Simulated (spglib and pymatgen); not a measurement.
Space group I4/mmm (No. 139); a = b = 4.1107 Å, c = 10.0364 Å, α = β = γ = 90.00°

```
atom  site  symmetry       x       y       z
----  ----  --------  ------  ------  ------
La      2a     4/mmm  0.0000  0.0000  0.0000
Ni      4d      -4m2  0.0000  0.5000  0.2500
As      4e       4mm  0.0000  0.0000  0.3618
```

In the conventional cell, repeated periodically, the La atom at (0.0000, 0.0000, 0.0000) of the first cell is removed; no atom relaxes.

Give the symmetry of the changed crystal and its independent sites.

Tetragonal, point group 4/mmm (order 16, from 16), Pearson symbol tP9. Sites in one of the equivalent settings:

Space group P4/mmm (No. 123); a = 4.1107 Å, b = 4.1107 Å, c = 10.0364 Å, α = 90.00°, β = 90.00°, γ = 90.00°

| atom | site | symmetry | x | y | z |
|---|---|---|---|---|---|
| Ni | 4i | 2mm. | 0.0000 | 0.5000 | 0.2500 |
| As | 2h | 4mm | 0.5000 | 0.5000 | 0.1382 |
| As | 2g | 4mm | 0.0000 | 0.0000 | 0.3618 |
| La | 1d | 4/mmm | 0.5000 | 0.5000 | 0.5000 |

The structure is the DFT-relaxed one (GGA, GGA+U or r2SCAN) of Materials Project entry mp-5982. Worked out with spglib and pymatgen to 0.01 Å.
